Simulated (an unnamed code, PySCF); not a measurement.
Here is a job for the unnamed code.
Input for the unnamed code:
```yaml
crystal:
  periodic: [false, false, false]
  atoms:
    - {symbol: Cl, position_ang: [-0.52926853, -1.75353596, 0.00950128]}
    - {symbol: Ge, position_ang: [0.51023595, 0.00349385, 0.01673165]}
    - {symbol: Cl, position_ang: [-0.55166456, 1.74622465, -0.03833428]}
    - {symbol: H, position_ang: [2.04831220, 0.01248926, -0.04525172]}
basis:
  gaussian:
    orbitals: STO-3G
hamiltonian:
  xc: {name: BHLYP}
total_charge: 1
accuracy: high
```

Q: Write the same job for PySCF.

A: One answer among several that fit: 
```python
from pyscf import gto, scf, dft

mol = gto.Mole()
mol.atom = '''
    Cl   -0.52926853   -1.75353596    0.00950128
    Ge    0.51023595    0.00349385    0.01673165
    Cl   -0.55166456    1.74622465   -0.03833428
    H     2.04831220    0.01248926   -0.04525172
'''
mol.basis = 'sto-3g'
mol.charge = 1
mol.verbose = 4
mol.build()

mf = dft.RKS(mol)
mf.xc = 'bhandhlyp'
mf.grids.atom_grid = (99, 590)
mf.grids.prune = None
mf.kernel()
```

Both were run: the unnamed code gave -2963.935102 Eh and PySCF -2963.935102 Eh, 0.001 mEh apart.
